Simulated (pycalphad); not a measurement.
CALPHAD calculation (pycalphad, COST 507 light-alloy database (1999)), 1 atm. These are 1990s assessments: newer ones move some temperatures and phases. Kinetics are ignored, which matters at the lower temperatures.

Problem. How does the equilibrium phase assembly of Al-1.61Fe-1.75Mn (at.%) change on cooling from 1577 °C to 257 °C?

Solution. 
| T (°C) | phases above | phases below |
|---|---|---|
| 763.8 | liquid | AL13FE4 + liquid |
| 733.2 | AL13FE4 + liquid | AL13FE4 + AL6MN + liquid |
| 706.2 | AL13FE4 + AL6MN + liquid | AL6MN + liquid |
| 655.5 | AL6MN + liquid | AL6MN + fcc + liquid |
| 654.8 | AL6MN + fcc + liquid | AL6MN + fcc |
Changes were sought between steps of 40 K, so a narrower field can be missed.

Database names, with the compositions (at.%) that they take in these runs: AL13FE4: Al 76 Fe 19 Mn 5; AL6MN: Al 86 Mn 7 Fe 6.
